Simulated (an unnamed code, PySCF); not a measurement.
Process, species as SMILES: [SiH3][SiH3] → [SiH2-][SiH3] + H+
Geometries: B3LYP-D3(BJ)/def2-TZVP minima from the unnamed code.

Wanted: gas-phase deprotonation energy (enthalpy at 298 K, with B3LYP-D3(BJ) rigid-rotor harmonic-oscillator terms from PySCF), in kcal/mol. Correlated levels leave the core frozen unless marked. Spin-orbit coupling is left out. No relativistic terms. Anions need diffuse functions: def2-D sets add few; the other sets have none. Basis-set limits of correlation are two-point, X^-3; Hartree-Fock from the larger set. [CCSD(T)-MP2]/basis is that difference in the basis named.

```csv
level,program,gas-phase deprotonation energy (kcal/mol)
HF/def2-SVP,unnamed code,369.7
```

Task: Predict the RI-MP2/CBS(def2-TZVPPD,def2-QZVPPD)+[CCSD(T)-MP2]/def2-TZVPPD result (unnamed code).

Result: 360.5 kcal/mol
